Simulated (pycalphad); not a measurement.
An equivalent pycalphad script:

```python
from pycalphad import Database, equilibrium, calculate, variables as v
import numpy as np
db = Database('COST507.tdb')
comps = ['TI', 'MN', 'VA']
phases = ['ALPHA_TIMN', 'BCC_A2', 'BETA_TIMN', 'CBCC_A12', 'CUB_A13', 'FCC_A1', 'HCP_A3', 'LAVES_C14', 'LIQUID', 'MN3TI', 'MN4TI']
eq = equilibrium(db, comps, phases, {v.X('MN'): 0.603, v.T: np.arange(2150, 499, -50), v.P: 101325, v.N: 1}, output=['HM', 'SM'])
```

CALPHAD calculation (pycalphad, COST 507 light-alloy database (1999)), 1 atm. The database dates from 1999; later assessments differ in places, in temperatures and in the compounds included. Amounts are mole fractions of atoms. Diffusion is slow at the low end, where real alloys seldom reach equilibrium.

Results at three of the temperatures:

```
T = 2100.00 K, P = 101325 Pa, N = 1 mol of atoms
G = -155370 J/mol, H = 77383 J/mol, S = 110.83 J/(mol K)  (SER reference)
chemical potentials (J/mol): Ti -148534, Mn -159871
phase             fraction      x(Ti)      x(Mn)
LIQUID              1.0000     0.3970     0.6030
```

```
T = 1900.00 K, P = 101325 Pa, N = 1 mol of atoms
G = -133669 J/mol, H = 67919 J/mol, S = 106.10 J/(mol K)  (SER reference)
chemical potentials (J/mol): Ti -128686, Mn -136950
phase             fraction      x(Ti)      x(Mn)
LIQUID              1.0000     0.3970     0.6030
```

```
T = 550.00 K, P = 101325 Pa, N = 1 mol of atoms
G = -27776 J/mol, H = -494 J/mol, S = 49.60 J/(mol K)  (SER reference)
chemical potentials (J/mol): Ti -20020, Mn -32882
phase             fraction      x(Ti)      x(Mn)
LAVES_C14           0.6383     0.3386     0.6614
ALPHA_TIMN          0.3617     0.5000     0.5000
```

Changes of the phase set, refined by bisection:

```csv
T (°C),phases above,phases below
1320.5,LIQUID,LAVES_C14 + LIQUID
1248.2,LAVES_C14 + LIQUID,LAVES_C14
1170.5,LAVES_C14,BETA_TIMN + LAVES_C14
798.1,BETA_TIMN + LAVES_C14,ALPHA_TIMN + LAVES_C14
```

Database names, with the compositions (at.%) that they take in these runs: LAVES_C14: Mn 60-66 Ti 34-40; BETA_TIMN: Mn 52 Ti 48; ALPHA_TIMN: Ti 50 Mn 50.
